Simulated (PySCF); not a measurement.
CH₇FN₂Si₂, SMILES [Si@H]1(N)NC[Si@H]1F.

Coordinates come from a B3LYP-D3(BJ)/def2-SVP optimisation. The structure was generated by enumeration; whether it is a known compound was not checked. The values are those of a single conformer.

Two levels are set side by side: TDDFT-PBE/def2-SVPD (PySCF) and TDDFT-LC-ωPBE/def2-SVPD (PySCF). Vertical, same geometry. The lowest singlet is HOMO→LUMO 98 % with PBE and HOMO→LUMO 76 % with the other functional; states are paired by order. Differences are taken from unrounded values.

| quantity | TDDFT-PBE |
|---|---|
| lowest singlet excitation (eV) | 4.59 |
| lowest triplet excitation (TDA) (eV) | 4.12 |
| first bright state (f over 0.05) (eV) | 6.23 |
| its oscillator strength | 0.08 |

Problem. These are the TDDFT-PBE values. What does TDDFT-LC-ωPBE give? (An estimate is asked for; the answer gives what the named calculation found.)

Solution. 
```json
[
 {"quantity": "lowest singlet excitation (eV)", "TDDFT-LC-ωPBE": "5.80", "TDDFT-PBE minus TDDFT-LC-ωPBE": "-1.21"},
 {"quantity": "lowest triplet excitation (TDA) (eV)", "TDDFT-LC-ωPBE": "4.89", "TDDFT-PBE minus TDDFT-LC-ωPBE": "-0.77"},
 {"quantity": "first bright state (f over 0.05) (eV)", "TDDFT-LC-ωPBE": "7.31", "TDDFT-PBE minus TDDFT-LC-ωPBE": "-1.08"},
 {"quantity": "its oscillator strength", "TDDFT-LC-ωPBE": "0.14", "TDDFT-PBE minus TDDFT-LC-ωPBE": "-0.06"}
]
```

A lower first singlet is the usual sign of a functional without exact exchange. Differences between two approximate levels are no errors against the true value.

Rough cost on one machine, each run with all the roots and properties that it gave: TDDFT-LC-ωPBE against TDDFT-PBE about 7 times.
